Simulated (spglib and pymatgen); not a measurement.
Space group R-3m, hexagonal axes (No. 166); a = 4.6439 Å, b = 4.6439 Å, c = 25.5718 Å, α = 90.00°, β = 90.00°, γ = 120.00°

```json
[
 {"atom": "Rb", "site": "3b", "symmetry": "-3m", "x": "0.0000", "y": "0.0000", "z": "0.5000"},
 {"atom": "Nd", "site": "3a", "symmetry": "-3m", "x": "0.0000", "y": "0.0000", "z": "0.0000"},
 {"atom": "Te", "site": "6c", "symmetry": "3m", "x": "0.0000", "y": "0.0000", "z": "0.2645"}
]
```

All Nd atoms are moved by 0.15 Å along [110], the rest is kept.

What space group results, and how do the sites split?

Monoclinic, point group 2 (order 2, from 12), Pearson symbol mS8. Geometry alone; nothing is said of energy. Sites in one of the equivalent settings:

Space group C2 (No. 5); a = 8.044 Å, b = 4.644 Å, c = 8.936 Å, α = 90.00°, β = 107.46°, γ = 90.00°

| atom | site | symmetry | x | y | z |
|---|---|---|---|---|---|
| Rb | 2b | 2 | 0.0000 | 0.5000 | 0.5000 |
| Nd | 2a | 2 | 0.0000 | 0.0323 | 0.0000 |
| Te | 4c | 1 | 0.2355 | 0.5000 | 0.2066 |

The structure is the DFT-relaxed one (GGA, GGA+U or r2SCAN) of Materials Project entry mp-5808. (spglib and pymatgen; tolerance 0.01 Å.)
